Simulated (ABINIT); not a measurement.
Input and output of a self-consistent single point for HfS₃ (P2_1/m, 8 atoms in the cell) (ABINIT).

Computed with PBEsol, PAW (JTH v2.0 PBE PAW, files made for PBE) (plane waves; ABINIT).

```
CELL_PARAMETERS angstrom
      5.11399     0.00000     0.00000
      0.00000     3.58484     0.00000
     -1.20118     0.00000     9.05401
ATOMIC_POSITIONS crystal
  Hf 0.28558 0.75000 0.65136
  Hf 0.71442 0.25000 0.34864
  S  0.87573 0.75000 0.17818
  S  0.12427 0.25000 0.82182
  S  0.23770 0.25000 0.44810
  S  0.76230 0.75000 0.55190
  S  0.52716 0.25000 0.82195
  S  0.47284 0.75000 0.17805
```

Reference input (self-consistent single point, DFT, LDA (PW92), plane waves, PAW (JTH v2.0 LDA PAW)): pseudos = [Hf.LDA_PW-JTH.xml, S.LDA_PW-JTH.xml]; ecut = 571 eV; pawecutdg = 1143 eV; ixc = 7; occopt = 1; ngkpt = 4 5 2; nshiftk = 1; shiftk = 0 0 0; potentials = JTH v2.0 LDA PAW; nband = 33; kptopt = 1; nstep = 100. This run's input differs from it in these lines:

```diff
@@ -1,4 +1,4 @@
-# HfS3, JTH v2.0 LDA PAW
+# HfS3, JTH v2.0 PBE PAW
 pp_dirpath "./"
-pseudos "Hf.LDA_PW-JTH.xml, S.LDA_PW-JTH.xml"
+pseudos "Hf.GGA_PBE-JTH.xml, S.GGA_PBE-JTH.xml"
 acell 5.1139870000 3.5848440000 9.1333407012 Angstrom
@@ -24,3 +24,3 @@
 pawecutdg 1143 eV
-ixc 7
+ixc -116133
 occopt 1
```

Its files differ too (potentials: JTH v2.0 LDA PAW → JTH v2.0 PBE PAW).

The program printed (abridged):

```
--- !BeginCycle
solver: {iscf: 17, nstep: 100, nline: 4, wfoptalg: 10, }
tolerances: {tolvrs: 1.00E-10, }
...

     iter   Etot(hartree)      deltaE(h)  residm     nres2
 ETOT  1  -159.67421470961    -1.597E+02 9.874E-01 4.698E+00
 ETOT  2  -162.47156754311    -2.797E+00 6.472E-02 1.504E+01
 ETOT  3  -162.41195033413     5.962E-02 1.951E-02 7.153E+00
 ETOT  4  -162.36819257080     4.376E-02 1.415E-02 4.220E-01
 ETOT  5  -162.36895863891    -7.661E-04 4.837E-03 4.096E-02
   [... 6 lines left out ...]
 ETOT 12  -162.36900297834    -2.272E-09 1.036E-03 1.661E-08
 ETOT 13  -162.36900297890    -5.574E-10 9.325E-04 2.046E-09
 ETOT 14  -162.36900297895    -5.437E-11 7.043E-04 3.167E-10
 ETOT 15  -162.36900297895     2.046E-12 6.742E-04 5.853E-11
 At SCF step   15       nres2   =  5.85E-11 < tolvrs=  1.00E-10 =>converged.

 Cartesian components of stress tensor (hartree/bohr^3)
  sigma(1 1)=  1.46038940E-05  sigma(3 2)=  0.00000000E+00
  sigma(2 2)=  3.31442444E-05  sigma(3 1)= -7.78810772E-07
  sigma(3 3)=  2.59091462E-05  sigma(2 1)=  0.00000000E+00

 ----iterations are completed or convergence reached----

 reduced coordinates (array xred) for    8 atoms
       0.285580000010      0.750000000000      0.651360000009
       0.714419999995      0.250000000000      0.348640000012
       0.875729999998      0.750000000000      0.178180000002
       0.124270000006      0.250000000000      0.821820000019
       0.237700000002      0.250000000000      0.448100000009
       0.762300000003      0.750000000000      0.551900000012
   [... lines left out ...]
 Fermi (or HOMO) energy (eV) =   2.66286   Average Vxc (eV)= -10.20037
   [... lines left out ...]
local_psp           : -7.34128883592876E+01
total_energy        : -1.62368999385198E+02
total_energy_eV     : -4.41828516923474E+03
...

-Cartesian components of stress tensor (GPa)         [Pressure= -7.2236E-01 GPa]
- sigma(1 1)=  4.29661322E-01  sigma(3 2)=  0.00000000E+00
- sigma(2 2)=  9.75137173E-01  sigma(3 1)= -2.29134001E-02
- sigma(3 3)=  7.62273269E-01  sigma(2 1)=  0.00000000E+00

 Calculation completed.
```

The run converged in 15 iterations. 

The starting cell comes from a database of computed structures (which also holds hypothetical and non-ambient phases and stackings), without a prior relaxation at this level. Its lattice was rescaled by a random factor within 2.5 % of one. The potentials were made for another functional than the one used.

These are the values that this program gave, and no reference: the one-centre exchange-correlation terms come from a truncated expansion.

Cost on one core of a shared machine: roughly 2 min.
